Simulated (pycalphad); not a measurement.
## Phase fractions of Zn-9.4Cu (at.%)

Computed with pycalphad from the COST 507 light-alloy database (1999), at 1 atm. The data set is of 1999 and partly superseded. Amounts are mole fractions of atoms. Kinetics are ignored, which matters at the lower temperatures.

```json
[
 {"T (°C)": "577", "liquid": "1.000", "hcp": "-", "hcp (Zn)": "-"},
 {"T (°C)": "557", "liquid": "0.873", "hcp": "0.127", "hcp (Zn)": "-"},
 {"T (°C)": "537", "liquid": "0.749", "hcp": "0.251", "hcp (Zn)": "-"},
 {"T (°C)": "517", "liquid": "0.646", "hcp": "0.354", "hcp (Zn)": "-"},
 {"T (°C)": "497", "liquid": "0.557", "hcp": "0.443", "hcp (Zn)": "-"},
 {"T (°C)": "477", "liquid": "0.480", "hcp": "0.520", "hcp (Zn)": "-"},
 {"T (°C)": "457", "liquid": "0.409", "hcp": "0.591", "hcp (Zn)": "-"},
 {"T (°C)": "437", "liquid": "0.342", "hcp": "0.658", "hcp (Zn)": "-"},
 {"T (°C)": "417", "liquid": "-", "hcp": "0.702", "hcp (Zn)": "0.298"},
 {"T (°C)": "397", "liquid": "-", "hcp": "0.697", "hcp (Zn)": "0.303"},
 {"T (°C)": "377", "liquid": "-", "hcp": "0.693", "hcp (Zn)": "0.307"},
 {"T (°C)": "357", "liquid": "-", "hcp": "0.688", "hcp (Zn)": "0.312"},
 {"T (°C)": "337", "liquid": "-", "hcp": "0.683", "hcp (Zn)": "0.317"},
 {"T (°C)": "317", "liquid": "-", "hcp": "0.678", "hcp (Zn)": "0.322"},
 {"T (°C)": "297", "liquid": "-", "hcp": "0.673", "hcp (Zn)": "0.327"},
 {"T (°C)": "277", "liquid": "-", "hcp": "0.669", "hcp (Zn)": "0.331"},
 {"T (°C)": "257", "liquid": "-", "hcp": "0.664", "hcp (Zn)": "0.336"},
 {"T (°C)": "237", "liquid": "-", "hcp": "0.659", "hcp (Zn)": "0.341"},
 {"T (°C)": "217", "liquid": "-", "hcp": "0.654", "hcp (Zn)": "0.346"},
 {"T (°C)": "197", "liquid": "-", "hcp": "0.649", "hcp (Zn)": "0.351"},
 {"T (°C)": "177", "liquid": "-", "hcp": "0.644", "hcp (Zn)": "0.356"},
 {"T (°C)": "157", "liquid": "-", "hcp": "0.639", "hcp (Zn)": "0.361"},
 {"T (°C)": "137", "liquid": "-", "hcp": "0.634", "hcp (Zn)": "0.366"},
 {"T (°C)": "117", "liquid": "-", "hcp": "0.629", "hcp (Zn)": "0.371"},
 {"T (°C)": "97", "liquid": "-", "hcp": "0.624", "hcp (Zn)": "0.376"},
 {"T (°C)": "77", "liquid": "-", "hcp": "0.619", "hcp (Zn)": "0.381"},
 {"T (°C)": "57", "liquid": "-", "hcp": "0.613", "hcp (Zn)": "0.387"},
 {"T (°C)": "37", "liquid": "-", "hcp": "0.608", "hcp (Zn)": "0.392"}
]
```

In Cu-Zn the hcp model also describes the ε phase near CuZn₄.
